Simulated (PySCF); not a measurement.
Gas-phase reaction: SbCl5 = Sb + 5 Cl

Method: PySCF energies (xtb for GFN2) plus ideal-gas RRHO corrections (1 bar). † marks an energy on the PBE0/def2-TZVP geometry and frequencies; other levels use their own. MP2 freezes the core. Open shells (unrestricted): Sb (multiplicity 4), Cl (multiplicity 2, electronic degeneracy 6); the rest are closed-shell singlets. GFN2 has no spin-polarisation term. Spin-orbit splitting is ignored; it lowers the true energy and changes the entropy of Cl. B3LYP is the form with VWN-RPA correlation. Sb: scalar-relativistic def2 core potential, no spin-orbit coupling. MP2 isn't extrapolated to the basis-set limit; its ΔH°(298 K) is 1096.7 kJ in def2-SVP and 1269.3 kJ in def2-TZVPP. The harmonic model lacks anharmonicity and excited electronic states, which grow with temperature; levels with a mode under 35 cm⁻¹ are left out. Soft modes under 120 cm⁻¹ make the harmonic entropy rough for SbCl5.

```
level               ΔE electronic, kJ  ΔH°(298 K), kJ  ΔS°(298 K), J/K  ΔG°(2500 K), kJ
------------------  -----------------  --------------  ---------------  ---------------
B3LYP/def2-TZVP†                 1199            1192              616             -335
GFN2-xTB                         1425            1420              589              -35
HF/def2-TZVP†                     695             689              616             -838
M06-2X/def2-TZVP†                1254            1248              616             -279
MP2/def2-TZVPP†                  1276            1269              616             -258
PBE/def2-TZVP†                   1338            1331              616             -196
PBE0/def2-QZVP†                  1286            1280              616             -247
PBE0/def2-TZVP                   1278            1271              616             -256
r2SCAN/def2-TZVP†                1313            1307              616             -220
ωB97M-V/def2-TZVP†               1301            1295              616             -232
ωB97X-V/def2-TZVP†               1312            1306              616             -221
```
ΔH° is lowest at HF/def2-TZVP† and highest at GFN2-xTB. No reference value is set beside these.
